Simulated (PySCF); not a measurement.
Si(Br)(OH)3 (BrH3O3Si), SMILES O[Si](O)(O)Br.

Geometry optimised at PBE-D3(BJ)/def2-SVP. One conformer was computed; it need not be the lowest.

Two levels are set side by side: PBE/def2-TZVP (PySCF) and B3LYP/def2-TZVP (PySCF). Same geometry, gas phase. Differences are taken from unrounded values.

```tsv
quantity	PBE
orbital gap (eV)	6.34
highest occupied level (eV)	-7.24
lowest empty level (eV)	-0.90
dipole moment (D)	0.73
mean polarisability (bohr³)	54.6
```

Problem. These are the PBE values. What does B3LYP give? (The exact figures need the calculation; the answer reports its results.)

Solution. 
```csv
quantity,B3LYP,PBE minus B3LYP
orbital gap (eV),8.04,-1.69
highest occupied level (eV),-8.35,1.12
lowest empty level (eV),-0.32,-0.58
dipole moment (D),0.87,-0.13
mean polarisability (bohr³),52.3,2.3
```

Without exact exchange PBE keeps part of each electron's self-repulsion, which lifts occupied levels and narrows the gap. PBE's more diffuse valence density responds more strongly to a field. Differences between two approximate levels are no errors against the true value.

Rough cost on one machine, each run with all the roots and properties that it gave: B3LYP against PBE within a factor of 2.
